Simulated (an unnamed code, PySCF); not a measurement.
Caution: the highest occupied level lies above zero, so the state may not be bound. This triplet is an excited state, 1.76 eV above the relaxed singlet at the level frozen-core CCSD(T)/aug-cc-pVTZ // PBE0-D3(BJ)/def2-TZVPD (unnamed code).

Cartesian coordinates (Å):
SMILES: [F][Al-][SH]
```xyz
4

F      2.0607    -0.5434     0.1518
Al     0.8946     0.6014    -0.3468
S     -1.2000     0.4218     0.5152
H     -1.7553    -0.4799    -0.3202
```
Charge -1, spin multiplicity 3.

Problem. Estimate the highest occupied spin orbital and total energy that PBE0-D3(BJ)/def2-TZVPD run with PySCF 2.14.0 returns for this input.

Solution. 
```json
{
 "highest_occupied_spin_orbital": "1.26 eV",
 "total_energy": "-740.8754 Ha"
}
```
